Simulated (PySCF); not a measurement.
Gas-phase reaction: Al2O2 + 2 N2 + 2 Cl2 = 2 AlCl2 + 2 N2O

Computed with PySCF (xtb for GFN2) and rigid-rotor harmonic-oscillator thermochemistry at 1 bar. The comparison is the NASA 1993 polynomial table, which mixes measured and estimated data. After a fit of one offset per element over all species, the range-separated, M06-2X, PBE0/def2-QZVP and CCSD(T)/def2-TZVPP enthalpies, where run, lie to one side of the table for Al2O2 (+36 kJ/mol), AlCl2 (+44 kJ/mol): a fault of the table's entry, another state or a shared error of the levels is possible; this was not checked at source. S°(298 K) at PBE0/def2-TZVP differs from the NASA 1993 table for Al2O2 (-11 J/mol/K); whether the harmonic model or the table's entry is off was not settled. † marks an energy on the PBE0/def2-TZVP geometry and frequencies; other levels use their own. CCSD(T) freezes the core. Open shells (unrestricted): AlCl2 (multiplicity 2); the rest are closed-shell singlets. GFN2 has no spin-polarisation term. CCSD(T) isn't extrapolated to the basis-set limit; its ΔH°(298 K) is 5.9 kJ in def2-SVP and 87.0 kJ in def2-TZVPP. The harmonic model lacks anharmonicity and excited electronic states, which grow with temperature; levels with a mode under 35 cm⁻¹ are left out. Strong static correlation: Al2O2. The table's entry may be an old estimate for Al2O2, AlCl2 (not checked at source). Warning, large T1 diagnostic: Al2O2 (CCSD(T)/def2-TZVPP†).

log10 K (1 bar standard state):

```tsv
T (K)	table	BLYP/def2-TZVP†	CCSD(T)/def2-TZVPP†	GFN2-xTB	PBE0/def2-TZVP	r2SCAN/def2-TZVP†
600	-4.6	-6.3	-11.8	31.6	0.6	2.6
1000	-4.8	-5.5	-8.8	17.2	-1.4	-0.2
1400	-4.8	-5.1	-7.5	11.1	-2.2	-1.3
2000	-4.9	-4.8	-6.5	6.5	-2.8	-2.2
2500	-4.8	-4.7	-6.0	4.4	-3.0	-2.5
```
Ten kJ in ΔG° is worth 0.87 decades in K at 600 K and 0.21 at 2500 K.
